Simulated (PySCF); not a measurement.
Gas-phase reaction: 2 GeHCl3 + 5 Ge2H6 ⇌ 4 Ge3H8 + 3 Cl2

Method: PySCF energies plus ideal-gas RRHO corrections (1 bar). † marks an energy on the PBE0/def2-TZVP geometry and frequencies; other levels use their own. MP2 and CCSD(T) freeze the core. All species are closed-shell singlets. B3LYP is the form with VWN-RPA correlation. Ge: all electrons, no relativistic terms. MP2 isn't extrapolated to the basis-set limit. CCSD(T) isn't extrapolated to the basis-set limit.

| level | ΔH°(298 K), kJ |
|---|---|
| B3LYP/def2-TZVP† | 809 |
| CCSD(T)/def2-SVP† | 884 |
| HF/def2-TZVP† | 937 |
| MP2/def2-SVP† | 931 |
| MP2/def2-TZVPP† | ___ |
| PBE/def2-SVP | ___ |
| PBE0/def2-QZVP† | 807 |
| PBE0/def2-SVP† | ___ |
| LDA/def2-TZVP† | 772 |
| ωB97X-V/def2-TZVP† | ___ |

Q: Complete the blanks.

A: 
- MP2/def2-TZVPP†, ΔH°(298 K), kJ: 878
- PBE/def2-SVP, ΔH°(298 K), kJ: 826
- PBE0/def2-SVP†, ΔH°(298 K), kJ: 873
- ωB97X-V/def2-TZVP†, ΔH°(298 K), kJ: 843
